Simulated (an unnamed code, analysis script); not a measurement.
# Constrained moments in LiMnO2

How well does a Heisenberg term describe LiMnO2? One moment is turned under a constraint.

Program: the unnamed code. Level of theory: LDA with U = 2 eV on Mn d, PAW set soft_2 (files made for PBE). Results are calculated unless marked as measured.

### Step 1. Starting point

It takes space group Pmmn (No. 59, orthorhombic). Conventional cell: a = 2.808 Å, b = 4.574 Å, c = 5.752 Å, α = 90.00°, β = 90.00°, γ = 90.00°. Li has 6 O at 2.04 to 2.29 Å nearest. Nearest to Mn lie 6 O at 1.90 to 2.30 Å. Nearest to O lie 2 Mn at 1.90 Å and 4 Li at 2.04 to 2.29 Å. Nearest to O lie 4 Mn at 1.95 to 2.30 Å and 2 Li at 2.16 Å. Farther neighbours and most contacts between anions are not listed.

The cell of this run holds 8 atoms, 2 of them with a starting moment; values «a cell» refer to the cell of the run in question.

### Step 2. The collinear state

A collinear run comes first: it shows whether moments survive, and how large they are.

Input file input.yaml:

```yaml
crystal:
  lattice:
    - [2.808, 0.0, 0.0]
    - [0.0, 4.574, 0.0]
    - [0.0, 0.0, 5.752]
  atoms:
    - { symbol: Li, position: [0.0, 0.0, 0.1161] }
    - { symbol: Li, position: [0.5, 0.5, 0.8839] }
    - { symbol: Mn, position: [0.0, 0.0, 0.63477], spin: 4.5 }
    - { symbol: Mn, position: [0.5, 0.5, 0.36523], spin: -4.5 }
    - { symbol: O, position: [0.0, 0.5, 0.1423] }
    - { symbol: O, position: [0.5, 0.0, 0.8577] }
    - { symbol: O, position: [0.0, 0.5, 0.5993] }
    - { symbol: O, position: [0.5, 0.0, 0.4007] }
magnetization:
  spin_polarized: true
kpoints:
  mp_grid: { grid: [6, 4, 3] }
hamiltonian:
  xc: lda
  hubbard: { sites: [{ species: Mn, l: d, u_eff: 2.0 }] }
scf:
  occupations: { method: fermi_dirac, width: 0.05 }
  max_iter: 120
  convergence: { dr2_threshold: 1.0e-08 }
output:
  write_density: true
  write_potential: true
  elf: true
  volumetric_format: npy
```

Started as:

```console
$ dft run input.yaml --threads 4 --pin off --max-ram 8192MiB --backend cpu --events-out ev --progress --plain --runs-dir out
```

Numbers of over 12 decimals in the logs are rounded to 6 here.

Log:

```text
Li: projections on atomic orbitals take those of the free atom 1s2 2s1, of charge +0.00 (hamiltonian.pseudopotentials.projection_atoms); the dataset's partial waves leave at most 8.9e-11 of an orbital's norm unspanned inside its sphere
Mn: projections on atomic orbitals take those of the free atom [Ne] 3s2 3p6 3d5 4s2, of charge +0.00 (hamiltonian.pseudopotentials.projection_atoms); the dataset's partial waves leave at most 9.0e-7 of an orbital's norm unspanned inside its sphere
O: projections on atomic orbitals take those of the free atom [He] 2s2 2p4, of charge +0.00 (hamiltonian.pseudopotentials.projection_atoms); the dataset's partial waves leave at most 1.9e-8 of an orbital's norm unspanned inside its sphere
Engine: dft, x86_64-unknown-linux-gnu
Pseudopotentials: kind: paw
Pseudopotential: Li, paw, valence charge 3, recommended cutoff 420 eV (normal), Li.paw
Pseudopotential: Mn, paw, valence charge 15, recommended cutoff 420 eV (normal), Mn.paw
Pseudopotential: O, paw, valence charge 6, recommended cutoff 420 eV (normal), O.paw
Functional definition: SPW92
  exchange = slater_x
  correlation = pw_c
Crystal: 8 atoms, lattice volume = 73.877 Å³
Basis set: ecut = 420 eV, 1437 PW (Γ)
Bands: 43, of which v1, the nominal top of the filled ones, is band 30 counted from 1 (29 counted from 0)
Symmetry: 4 space group operations
Space group: Pmm2 (ITA 25), of the structure as read, at distance tolerance 4.2e-5 Å
Magnetic group: BNS 59.408 (UNI 506), of the structure as read, at distance tolerance 4.2e-5 Å
k-points: 24 of 72 (time reversal used)
Non-local potential: Li, projectors of the file, l = 0: 3, l = 1: 2, l = 2: 1
Non-local potential: Mn, projectors of the file, l = 0: 3, l = 1: 2, l = 2: 3, l = 3: 1
Non-local potential: O, projectors of the file, l = 0: 2, l = 1: 2, l = 2: 1
PAW form: soft (Blöchl's): semilocal exchange-correlation on the pseudo side does not see the compensation charge
PAW frozen core: Mn, regenerated for the run's functional, and the local potential with it (the file was generated under x = pbe(κ = 0.804, μ = 0.219515), c = pbe(β = 0.066725))
PAW frozen core: O, regenerated for the run's functional, and the local potential with it (the file was generated under x = pbe(κ = 0.804, μ = 0.219515), c = pbe(β = 0.066725))
PAW one-centre angular grid: Li, 110 points (default); XC on 64 Gauss nodes
PAW one-centre angular grid: Mn, 590 points (default); XC on 64 Gauss nodes
PAW one-centre angular grid: O, 110 points (default); XC on 64 Gauss nodes
Initial density: superposition of atomic densities (chi_scale 0.1, normalization cell, long waves kept (reshape's long-wave potential 0.25 eV rms))
Starting moments: Σ|m| = 9 μB on 2 of 8 sites
Starting magnetic order: antiferromagnet; an inversion exchanges its spin sublattices: spin-degenerate at every k-point
Initial wavefunctions: pseudopotential atomic-orbital guess
Functional: x = slater, c = lda
SCF iter   1: F=—  HF=-10314.031554 eV  |F-HF|=—  |Δ(HF+E_count)|=         —  Δρ=1.49e-1 (↑1.49e-1 ↓1.49e-1)  dr2=5.54e1  dr2_m=2.19e0  M=-0.000 μB ∫|m|=7.000 μB  β_m=0.30  ethr=3.10e-3  ⟨swp⟩=5.7  Hψ=7544  notcnv=0  defer=13
preconditioner: auto → Kerker (q_TF=auto, 2.635 Å⁻¹)  [metal: Δε(μ)=0.021 eV  Ē_g=12.682 eV  σ=0.050 eV  W_gap=0.11  n_scr=24 (ndim 8)  ℏωp=27.3 eV  f_vac=0.000  D(μ)=2.68/eV (n_scr^D=16)]
spin=Collinear: Kerker preconditioning applied to the charge; magnetization (m = ρ↑ − ρ↓) channel mixes plain (no charge-response kernel on spin).
SCF iter   2: F=—  HF=-10308.559201 eV  |F-HF|=—  |Δ(HF+E_count)|=    5.47e0  Δρ=3.93e-2 (↑3.93e-2 ↓3.93e-2)  dr2=1.47e0  dr2_m=4.93e-1  M=0.000 μB ∫|m|=8.057 μB  β_m=0.30  ethr=3.10e-3  ⟨swp⟩=3.1  Hψ=4741  notcnv=0  defer=180
preconditioner: auto → Resta (q_TF=auto, 2.635 Å⁻¹)  ε∞=5.3  [insulator: Δε(μ)=0.620 eV  Ē_g=13.231 eV  σ=0.050 eV  W_gap=1.00  n_scr=24 (ndim 8)  ℏωp=27.3 eV  f_vac=0.000  D(μ)=0.03/eV (n_scr^D=0)  ε∞_Penn≈5.3]
spin=Collinear: Resta preconditioning applied to the charge; magnetization (m = ρ↑ − ρ↓) channel mixes plain (no charge-response kernel on spin).
SCF iter   3: F=—  HF=-10308.788729 eV  |F-HF|=—  |Δ(HF+E_count)|=   2.30e-1  Δρ=2.58e-2 (↑2.58e-2 ↓2.58e-2)  dr2=5.25e-1  dr2_m=2.56e-1  M=0.000 μB ∫|m|=8.005 μB  β_m=0.30  ethr=2.45e-3  ⟨swp⟩=2.0  Hψ=2790  notcnv=0  defer=264
SCF iter   4: F=—  HF=-10309.054717 eV  |F-HF|=—  |Δ(HF+E_count)|=   2.66e-1  Δρ=1.54e-2 (↑1.54e-2 ↓1.54e-2)  dr2=1.00e-1  dr2_m=1.23e-1  M=-0.000 μB ∫|m|=7.974 μB  β_m=0.30  ethr=8.74e-4  ⟨swp⟩=3.0  Hψ=3386  notcnv=0  defer=264
SCF iter   5: F=—  HF=-10309.195401 eV  |F-HF|=—  |Δ(HF+E_count)|=   1.41e-1  Δρ=1.31e-2 (↑1.31e-2 ↓1.31e-2)  dr2=1.28e-1  dr2_m=8.23e-2  M=0.000 μB ∫|m|=7.969 μB  β_m=0.30  ethr=1.67e-4  ⟨swp⟩=2.5  Hψ=3646  notcnv=0  defer=264
SCF iter   6: F=—  HF=-10309.239030 eV  |F-HF|=—  |Δ(HF+E_count)|=   4.36e-2  Δρ=8.56e-3 (↑8.56e-3 ↓8.56e-3)  dr2=3.07e-2  dr2_m=4.30e-2  M=0.000 μB ∫|m|=7.947 μB  β_m=0.30  ethr=1.67e-4  ⟨swp⟩=2.0  Hψ=2796  notcnv=0  defer=264
SCF iter   7: F=—  HF=-10309.263784 eV  |F-HF|=—  |Δ(HF+E_count)|=   2.48e-2  Δρ=5.97e-3 (↑5.97e-3 ↓5.97e-3)  dr2=2.52e-3  dr2_m=2.37e-2  M=0.000 μB ∫|m|=7.926 μB  β_m=0.30  ethr=5.12e-5  ⟨swp⟩=2.2  Hψ=2382  notcnv=0  defer=264
SCF iter   8: F=—  HF=-10309.279475 eV  |F-HF|=—  |Δ(HF+E_count)|=   1.57e-2  Δρ=4.57e-3 (↑4.57e-3 ↓4.57e-3)  dr2=1.62e-4  dr2_m=1.41e-2  M=-0.000 μB ∫|m|=7.909 μB  β_m=0.30  ethr=4.21e-6  ⟨swp⟩=2.0  Hψ=3480  notcnv=0  defer=264
SCF iter   9: F=—  HF=-10309.288271 eV  |F-HF|=—  |Δ(HF+E_count)|=   8.80e-3  Δρ=3.61e-3 (↑3.61e-3 ↓3.61e-3)  dr2=3.93e-5  dr2_m=8.83e-3  M=0.000 μB ∫|m|=7.898 μB  β_m=0.30  ethr=2.71e-7  ⟨swp⟩=2.0  Hψ=3244  notcnv=0  defer=264
SCF iter  10: F=—  HF=-10309.293205 eV  |F-HF|=—  |Δ(HF+E_count)|=   4.93e-3  Δρ=2.84e-3 (↑2.84e-3 ↓2.84e-3)  dr2=3.84e-5  dr2_m=5.46e-3  M=0.000 μB ∫|m|=7.889 μB  β_m=0.30  ethr=6.55e-8  ⟨swp⟩=2.0  Hψ=3296  notcnv=0  defer=264
SCF iter  11: F=—  HF=-10309.296097 eV  |F-HF|=—  |Δ(HF+E_count)|=   2.89e-3  Δρ=2.19e-3 (↑2.19e-3 ↓2.19e-3)  dr2=7.38e-4  dr2_m=3.08e-3  M=0.000 μB ∫|m|=7.881 μB  β_m=0.30  ethr=6.41e-8  ⟨swp⟩=2.4  Hψ=3590  notcnv=0  defer=264
SCF iter  12: F=—  HF=-10309.297523 eV  |F-HF|=—  |Δ(HF+E_count)|=   1.43e-3  Δρ=1.77e-3 (↑1.77e-3 ↓1.77e-3)  dr2=3.81e-5  dr2_m=2.11e-3  M=0.000 μB ∫|m|=7.875 μB  β_m=0.30  ethr=6.41e-8  ⟨swp⟩=2.0  Hψ=3272  notcnv=0  defer=264
Mixer restart at iter 12: flushing history
spin-set hold released at iteration 12 (site moments contracting): the magnetisation degrees of freedom join the quasi-Newton model from the next iteration; the mixer history was flushed
SCF iter  13: F=—  HF=-10309.298462 eV  |F-HF|=—  |Δ(HF+E_count)|=   9.39e-4  Δρ=1.40e-3 (↑1.40e-3 ↓1.40e-3)  dr2=2.31e-5  dr2_m=1.33e-3  M=0.000 μB ∫|m|=7.870 μB  β_m=0.63  ethr=6.35e-8  ⟨swp⟩=2.0  Hψ=2916  notcnv=0  defer=264
SCF iter  14: F=—  HF=-10309.299791 eV  |F-HF|=—  |Δ(HF+E_count)|=   1.33e-3  Δρ=2.09e-4 (↑2.09e-4 ↓2.09e-4)  dr2=1.49e-6  dr2_m=2.90e-5  M=0.000 μB ∫|m|=7.852 μB  β_m=0.82  ethr=3.85e-8  ⟨swp⟩=2.1  Hψ=3522  notcnv=0  defer=264
SCF iter  15: F=—  HF=-10309.299808 eV  |F-HF|=—  |Δ(HF+E_count)|=   1.67e-5  Δρ=9.33e-5 (↑9.33e-5 ↓9.33e-5)  dr2=1.98e-5  dr2_m=8.92e-7  M=-0.000 μB ∫|m|=7.850 μB  β_m=0.73  ethr=2.48e-9  ⟨swp⟩=2.2  Hψ=3388  notcnv=0  defer=264
SCF iter  16: F=—  HF=-10309.299806 eV  |F-HF|=—  |Δ(HF+E_count)|=   1.74e-6  Δρ=6.24e-5 (↑6.24e-5 ↓6.24e-5)  dr2=7.54e-6  dr2_m=4.41e-7  M=0.000 μB ∫|m|=7.850 μB  β_m=0.59  ethr=2.48e-9  ⟨swp⟩=2.8  Hψ=3329  notcnv=0  defer=264
SCF iter  17: F=—  HF=-10309.299805 eV  |F-HF|=—  |Δ(HF+E_count)|=   1.24e-6  Δρ=2.09e-5 (↑2.09e-5 ↓2.09e-5)  dr2=7.57e-7  dr2_m=6.83e-8  M=0.000 μB ∫|m|=7.850 μB  β_m=0.80  ethr=2.48e-9  ⟨swp⟩=2.0  Hψ=3140  notcnv=0  defer=264
SCF iter  18: F=—  HF=-10309.299804 eV  |F-HF|=—  |Δ(HF+E_count)|=   1.00e-7  Δρ=7.14e-6 (↑7.13e-6 ↓7.14e-6)  dr2=1.07e-7  dr2_m=5.56e-9  M=-0.000 μB ∫|m|=7.849 μB  β_m=0.68  ethr=1.26e-9  ⟨swp⟩=2.0  Hψ=2494  notcnv=0  defer=264
SCF iter  19: F=-10309.299804 eV  HF=-10309.299804 eV  |F-HF|=3.31e-9  |Δ(HF+E_count)|=   1.64e-8  Δρ=1.54e-6 (↑1.53e-6 ↓1.54e-6)  dr2=4.19e-9  dr2_m=3.41e-10  M=-0.000 μB ∫|m|=7.849 μB  ethr=1.67e-11  ⟨swp⟩=8.7  Hψ=7866  notcnv=0
SCF 1 converged in 19 iterations: F = -10309.299804 eV  dr2 = 4.19e-9
  greatest PAW one-centre occupation: 1.003 electrons in one spin orbital (limit 2), on the Mn atom at site 3 (counted from 0), in its partial waves of l = 1
SCF converged after 19 iterations
Magnetization: -0.0000 μB (30.0000 up, 30.0000 down)
Absolute magnetization: 7.8560 μB (∫|ρ↑−ρ↓|, with the PAW one-centre terms)
Spin contamination: 4.0063 ħ² per cell (⟨S²⟩ above its minimum at these occupations)
Per-site moments (μB) at R_I (Å): [(-0.0012109, 0.843394), (0.0012109, 0.843394), (3.165050, 0.784346), (-3.165050, 0.784346), (-0.047679, 0.784346), (0.047679, 0.784346), (0.068066, 0.802408), (-0.068066, 0.802408)]
Free energy (F): -10309.299804 eV
Harris-Foulkes:  -10309.299804 eV  (|F-HF|=3.31e-9)
Internal energy: -10309.299794 eV  (E = F + TS)
E sigma→0 (E₀):  -10309.299799 eV
Entropy (-TS):   -0.000011 eV (-0.001 meV/atom)
Fermi energy:    9.942799 eV
--- Per-component energies (eV) ---
  E_band       = -779.712863
  E_kinetic    = 1339.935970
  E_local      = -6536.225546  (includes V_loc(G=0)·N_el)
  E_nonlocal   = 631.595784
  E_hartree    = 2622.166438
  E_xc         = -535.663775
  E_vxc        = -689.472118  (∫ρ·V_xc dr)
  E_hubbard    = 1.789413  (on-site DFT+U / exact-exchange correction)
  E_vhub       = -6.779203  (the Hubbard potential's part of the band-sum identity)
  E_paw        = -3109.530138  (= ΣΔE_a)
  E_vpaw       = -763.115128  (= ΣTr[D̂ρ^β])
  E_aug_tail   = 0.010012  (compensation charges beyond the density's cutoff)
  E_ewald      = -4724.533544
  E_core_change = 1.155592  (= ΣΔE_core)
  E_smearing   = -0.000011  (= −TS)
  E_closure    = 0.000000  (closes the sum)
  Σ components = -10309.299804   (vs F -10309.299804, Δ=0.00e0)
--- Band table (eV; the first three rows and the last of 48) ---
  k-point 0 ↑: bands = [... 26 lower, 7.1396, 7.3203, 7.5939, 8.0056, 10.6701, 11.2403, 11.4332, 11.4627, ... 9 higher]
  k-point 1 ↑: bands = [... 26 lower, 7.0604, 7.1216, 7.6718, 8.1455, 10.7994, 11.1551, 11.4625, 11.4941, ... 9 higher]
  k-point 2 ↑: bands = [... 26 lower, 6.9582, 7.1157, 7.9146, 8.6488, 10.6788, 11.1429, 11.6380, 11.9922, ... 9 higher]
  k-point 23 ↓: bands = [... 26 lower, 6.5168, 6.8314, 7.9874, 9.3995, 10.4635, 11.3368, 11.7270, 11.9074, ... 9 higher]
Occupation matrices written to <dir>
```

The job ended after 3.6 s (4 threads of Intel Xeon 6975P-C (Granite Rapids), shared host; peak memory 0.51 GiB).

Spin moment in the atom's sphere by atom:

| atom | spin moment in the atom's sphere (μB) |
| --- | --- |
| Li1 | 0.00 |
| Li2 | 0.00 |
| Mn3 | 3.17 |
| Mn4 | -3.17 |
| O5 | -0.05 |
| O6 | 0.05 |
| O7 | 0.07 |
| O8 | -0.07 |

Tables count atoms from 1; parts of the log count from 0.

The run ends antiferromagnetic, with a net moment of 0 μB a cell. Only this order was typed.

Spin density in the ac plane at fractional y = 0.000, with atoms of Li and Mn and O within 0.2 Å of it.

Values in e/Å³, 24 rows by 15 columns, each cell a mean:
```
 0.0  0.0  0.0  0.0  0.0  0.0  0.0  0.0  0.0  0.0  0.0  0.0  0.0  0.0  0.0
 0.0  0.0  0.0  0.0  0.0  0.0  0.0  0.0  0.0  0.0  0.0  0.0  0.0  0.0  0.0
 0.0  0.0  0.0  0.0  0.0  0.0 -0.1  0.1  0.1 -0.1  0.0  0.0  0.0  0.0  0.0
 0.1  0.0  0.0  0.0  0.0 -0.1 -0.1  0.0  0.0 -0.1 -0.1  0.0  0.0  0.0  0.0
 0.2  0.2  0.1  0.0  0.0  0.0 -0.1 -0.1 -0.1 -0.1  0.0  0.0  0.0  0.1  0.2
 0.9  0.6  0.2  0.1  0.0  0.0  0.0  0.0  0.0  0.0  0.0  0.0  0.1  0.2  0.6
 2.7  1.8  0.7  0.3  0.1  0.1  0.0  0.0  0.0  0.0  0.1  0.1  0.3  0.7  1.8
 5.8  4.3  2.1  0.9  0.3  0.1  0.0  0.0  0.0  0.0  0.1  0.3  0.9  2.1  4.3
 7.4  5.7  3.0  1.3  0.5  0.2  0.0  0.0  0.0  0.0  0.2  0.5  1.3  3.0  5.7
 4.8  3.5  1.5  0.6  0.3  0.1  0.0  0.0  0.0  0.0  0.1  0.3  0.6  1.5  3.5
 1.8  1.2  0.4  0.1  0.1  0.0  0.0  0.0  0.0  0.0  0.0  0.1  0.1  0.4  1.2
 0.6  0.4  0.2  0.1  0.0  0.0  0.0 -0.1 -0.1  0.0  0.0  0.0  0.1  0.2  0.4
 0.2  0.1  0.1  0.0  0.0  0.0 -0.1 -0.1 -0.1 -0.1  0.0  0.0  0.0  0.1  0.1
 0.0  0.0  0.0  0.0  0.0 -0.1 -0.1 -0.1 -0.1 -0.1 -0.1  0.0  0.0  0.0  0.0
 0.0  0.0  0.0  0.0  0.0 -0.1 -0.1 -0.1 -0.1 -0.1 -0.1  0.0  0.0  0.0  0.0
 0.0  0.0  0.0  0.0  0.0  0.0 -0.1 -0.1 -0.1 -0.1  0.0  0.0  0.0  0.0  0.0
 0.0  0.0  0.0  0.0  0.0  0.0  0.0  0.0  0.0  0.0  0.0  0.0  0.0  0.0  0.0
 0.0  0.0  0.0  0.0  0.0  0.0  0.0  0.0  0.0  0.0  0.0  0.0  0.0  0.0  0.0
 0.0  0.0  0.0  0.0  0.0  0.0  0.0  0.0  0.0  0.0  0.0  0.0  0.0  0.0  0.0
 0.0  0.0  0.0  0.0  0.0  0.0  0.0  0.0  0.0  0.0  0.0  0.0  0.0  0.0  0.0
 0.0  0.0  0.0  0.0  0.0  0.0  0.0  0.0  0.0  0.0  0.0  0.0  0.0  0.0  0.0
 0.0  0.0  0.0  0.0  0.0  0.0  0.0  0.0  0.0  0.0  0.0  0.0  0.0  0.0  0.0
 0.0  0.0  0.0  0.0  0.0  0.0  0.0  0.0  0.0  0.0  0.0  0.0  0.0  0.0  0.0
 0.0  0.0  0.0  0.0  0.0  0.0  0.0  0.0  0.0  0.0  0.0  0.0  0.0  0.0  0.0
```
Columns run along a (2.8 Å), rows up along c (5.8 Å). Atoms in or near the plane, at fractional coordinates: Li at (0.00, 0.12), Mn at (0.00, 0.63), O at (0.50, 0.86), O at (0.50, 0.40).

Valence density in the ac plane at fractional y = 0.000, with atoms of Li and Mn and O within 0.2 Å of it. It is the smooth field of the valence electrons, not physical close to the nuclei.

Values in e/Å³, 24 rows by 15 columns, each cell a mean:
```
 0  0  0  0  1  1  2  2  2  2  1  1  0  0  0
 0  0  0  0  1  2  4  5  5  4  2  1  0  0  0
 0  0  0  1  1  3  5  7  7  5  3  1  1  0  0
 0  0  0  1  1  3  6  7  7  6  3  1  1  0  0
 1  1  1  1  1  2  4  5  5  4  2  1  1  1  1
 3  2  1  1  1  1  2  2  2  2  1  1  1  1  2
10  8  4  2  1  1  1  1  1  1  1  1  2  4  8
22 18 10  4  1  1  0  0  0  0  1  1  4 10 18
27 22 12  5  1  1  0  0  0  0  1  1  5 12 22
18 15  8  3  1  0  0  0  0  0  0  1  3  8 15
 7  5  3  1  1  1  1  1  1  1  1  1  1  3  5
 2  1  1  1  1  1  2  2  2  2  1  1  1  1  1
 0  0  0  1  1  2  4  5  5  4  2  1  1  0  0
 0  0  0  1  1  3  6  7  7  6  3  1  1  0  0
 0  0  0  1  1  3  6  7  7  6  3  1  1  0  0
 0  0  0  0  1  2  3  5  5  3  2  1  0  0  0
 0  0  0  0  0  1  1  2  2  1  1  0  0  0  0
 0  0  0  0  0  0  1  1  1  1  0  0  0  0  0
 1  0  0  0  0  0  0  0  0  0  0  0  0  0  0
 4  3  1  0  0  0  0  0  0  0  0  0  0  1  3
 9  6  3  0  0  0  0  0  0  0  0  0  0  3  6
 7  5  2  0  0  0  0  0  0  0  0  0  0  2  5
 3  2  1  0  0  0  0  0  0  0  0  0  0  1  2
 0  0  0  0  0  0  0  1  1  0  0  0  0  0  0
```
Columns run along a (2.8 Å), rows up along c (5.8 Å). Atoms in or near the plane, at fractional coordinates: Li at (0.00, 0.12), Mn at (0.00, 0.63), O at (0.50, 0.86), O at (0.50, 0.40).

ELF in the ac plane at fractional y = 0.000, with atoms of Li and Mn and O within 0.2 Å of it. It is the smooth field of the valence electrons, not physical close to the nuclei.

Ten even steps from '_' (0.00) to '@' (1.00):
```
____..==##%%%%%%%%%%%%##==..__
____--**##%%%%####%%%%##**--__
__..--**%%%%**++++**%%%%**--..
__..--**%%##++::::++##%%**--..
....::**%%##**----**##%%**::..
......--##%%##****##%%##--....
==--....==############==....--
**++==::..--********--..::==++
%%##**==::..::----::..::==**##
%%%%##++--............--++##%%
@@%%##**--..__....__..--**##%%
%%##**==::....::::....::==**##
##**==::..::==++++==::..::==**
==--::..::**########**::..::--
::....::**%%%%####%%%%**::....
__..::++##%%##++++##%%##++::..
__..--**%%##++::::++##%%**--..
__..==##%%##**----**##%%##==..
__..--**%%%%##****##%%%%**--..
____::++##%%%%%%%%%%%%##++::__
____..--**##%%%%%%%%##**--..__
________--**########**--______
==--______::========::______--
@@@@++______........______++@@
@@@@@@::________________::@@@@
@@@@@@::________________::@@@@
@@@@++______::----::______++@@
++==____..--++****++--..____==
______..==####%%%%####==..____
```
Columns run along a (2.8 Å), rows up along c (5.8 Å). Atoms in or near the plane, at fractional coordinates: Li at (0.00, 0.12), Mn at (0.00, 0.63), O at (0.50, 0.86), O at (0.50, 0.40).

(Part 1 of 2 ends here.)

[Logs and program files are shortened in this print: banners, set-up blocks, solver, clock and traceback lines can be left out without a mark of their own.]

[Logs are printed without paths, hosts, clocks, repeated set-up lines and the standing remarks that a program may print on its own settings, such as how far it seeks lower states.]

[Hosts, paths, dates, database ids (printed as entryN), source tags and the programs' standing remarks are cut or masked in the printed files.]
